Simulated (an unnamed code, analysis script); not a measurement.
# Integrating the holding field of FeGe2

Runs at fixed total moment give both an energy and the field that holds the moment. Check by hand that one is the integral of the other for FeGe2, and predict a withheld energy.

Main program and level: unnamed code; PBEsol, PAW set soft_1 (files made for PBE).

### Step 1. The starting structure

Symmetry: I4/mcm, No. 140, tetragonal system. The conventional cell has a = 5.919 Å, b = 5.919 Å, c = 4.903 Å, α = 90.00°, β = 90.00°, γ = 90.00°. Nearest to Fe lie 2 Fe at 2.45 Å and 8 Ge at 2.55 Å. Nearest to Ge lie 4 Fe at 2.55 Å and 1 Ge at 2.59 Å. Farther neighbours are not listed.

The cell comes from the Materials Project, a database of computed structures, and the real compound, where it exists, may take another one.

The cell of this run holds 6 atoms, 2 of them with a starting moment; values «a cell» refer to the cell of the run in question.

### Step 2. One of the runs

input.yaml reads:

```yaml
crystal:
  lattice:
    - [-2.9595565636, 2.9595565636, 2.45140301]
    - [2.9595565636, -2.9595565636, 2.45140301]
    - [2.9595565636, 2.9595565636, -2.45140301]
  atoms:
    - { symbol: Fe, position: [0.75, 0.75, 0.0], spin: 0.173 }
    - { symbol: Fe, position: [0.25, 0.25, 0.0], spin: 0.173 }
    - { symbol: Ge, position: [0.15489261, 0.65489261, 0.80978522] }
    - { symbol: Ge, position: [0.34510739, 0.15489261, 0.5] }
    - { symbol: Ge, position: [0.65489261, 0.84510739, 0.5] }
    - { symbol: Ge, position: [0.84510739, 0.34510739, 0.19021478] }
magnetization:
  spin_polarized: true
  initial_magnetization: 0.346
  spin_locking: { lock_magnetization: hard }
kpoints:
  mp_grid: { grid: [10, 10, 10] }
hamiltonian:
  xc: pbesol
  pseudopotentials: { kind: paw, paw: { folder: soft_1 }, xc_functional: pbe }
scf:
  occupations: { method: fermi_dirac, width: 0.05 }
  max_iter: 120
  convergence: { dr2_threshold: 1.0e-08 }
  lower_state_search: "off"
basis:
  ecutwfc: 420.0
```

On the command line:

```bash
$ dft run input.yaml --threads 1 --pin off --max-ram 2560MiB --backend cpu --events-out ev --progress --plain --runs-dir out
```

Numbers of over 12 decimals in the logs are rounded to 6 here.

What it wrote:

```text
Engine: dft, aarch64-unknown-linux-gnu
Pseudopotentials: kind: paw
Pseudopotential: Fe, paw, valence charge 16, recommended cutoff 420 eV (normal), soft_1/Fe.paw
Pseudopotential: Ge, paw, valence charge 14, recommended cutoff 420 eV (normal), soft_1/Ge.paw
Functional definition: PBEsol
  exchange = pbesol_x
  correlation = pbesol_c
Crystal: 6 atoms, lattice volume = 85.887 Å³
[...]
E_nonlocal   = 1457.431473
  E_hartree    = 5505.075885
  E_xc         = -508.661470
  E_vxc        = -550.050439  (∫ρ·V_xc dr)
  E_paw        = -10588.934286  (= ΣΔE_a)
  E_vpaw       = -1812.066129  (= ΣTr[D̂ρ^β])
  E_aug_tail   = -0.001986  (compensation charges beyond the density's cutoff)
  E_ewald      = -10890.824319
  E_core_change = 4.030155  (= ΣΔE_core)
  E_smearing   = -0.063448  (= −TS)
  E_closure    = -0.000000  (closes the sum)
  Σ components = -25912.310805   (vs F -25912.310805, Δ=0.00e0)
[key lines of the parts left out:]
SCF converged after 14 iterations
Magnetization: 0.3460 μB (44.1730 up, 43.8270 down)
Free energy (F): -25912.310805 eV
Fermi energy:    14.794384 (↑ 14.678189, ↓ 14.910580) eV
```

It took 89 s on 1 thread of Arm Neoverse V1, shared host; peak memory 0.79 GiB.

### Step 3. The table

The runs differ in the fixed total moment M alone. Energies count from a run without spin. The field is B = (E_F↑ − E_F↓)/2μB.

| M (μB a cell) | E (meV a cell) | B (T) |
| --- | --- | --- |
| 0.346 | -20.77 | -2007 |
| 0.691 | -74.80 | -3216 |
| 1.037 | -143.02 | -3494 |
| 1.382 | -211.20 | -3247 |
| 1.728 | -268.03 | -2255 |
| 2.073 | -300.93 | -1101 |
| 2.419 | -311.32 | 98 |
| 2.764 | ? | 1288 |
| 3.11 | -256.85 | 2838 |

Wanted: E at M = 2.764 μB.

### Step 4. The relation

Moving δN electrons from the down to the up channel costs (E_F↑ − E_F↓) δN and raises M by 2 μB δN, so dE/dM = (E_F↑ − E_F↓)/2μB = B, and one tesla is 0.05788 meV per μB. Between neighbours the trapezoid rule gives ΔE ≈ ½ (B₁ + B₂) ΔM × 0.05788:

| from M | to M | ΔE by the rule (meV) | ΔE of the runs (meV) |
| --- | --- | --- | --- |
| 0.346 | 0.691 | -52.16 | -54.03 |
| 0.691 | 1.037 | -67.19 | -68.22 |
| 1.037 | 1.382 | -67.30 | -68.18 |
| 1.382 | 1.728 | -55.10 | -56.83 |
| 1.728 | 2.073 | -33.51 | -32.90 |
| 2.073 | 2.419 | -10.04 | -10.40 |
| 2.419 | 2.764 | 13.84 | ? |
| 2.764 | 3.11 | 41.32 | ? |

So E(2.764) ≈ -311.32 + ½ × (98 + 1288) × 0.345 × 0.05788 = -297.5 meV.

### Step 5. Where the field vanishes

B changes sign from negative to positive between 2.073 and 2.419 μB, a minimum of E. Linear interpolation puts B = 0 at M = 2.073 + 1101 × 0.346 / 1199 = 2.39 μB.

### Step 6. Results

```
predicted energy                           : -297 meV
computed energy                            : -297 meV
moment at B = 0, by hand and by a free run : 2.39 and 2.39 μB
```

**Reading.** The rule predicts -297.5 meV, and the run gave -297.5 meV; the trapezoid rule takes B as linear between the points. A free run settled at 2.39 μB, against 2.39 μB by hand. Only parallel starts were used; spin–orbit coupling and spin fluctuations are left out. Energies are free energies at a smearing of 0.05 eV, and with partly filled levels differences shift, at times strongly, as the smearing goes to zero. In doubt: the program's search for lower states was switched off, so a lower magnetic state than those reached may exist.

[Logs and program files are shortened in this print: banners, set-up blocks, solver, clock and traceback lines can be left out without a mark of their own.]

[Logs are printed without paths, hosts, clocks, repeated set-up lines and the standing remarks that a program may print on its own settings, such as how far it seeks lower states.]

[Hosts, paths, dates, database ids (printed as entryN), source tags and the programs' standing remarks are cut or masked in the printed files.]
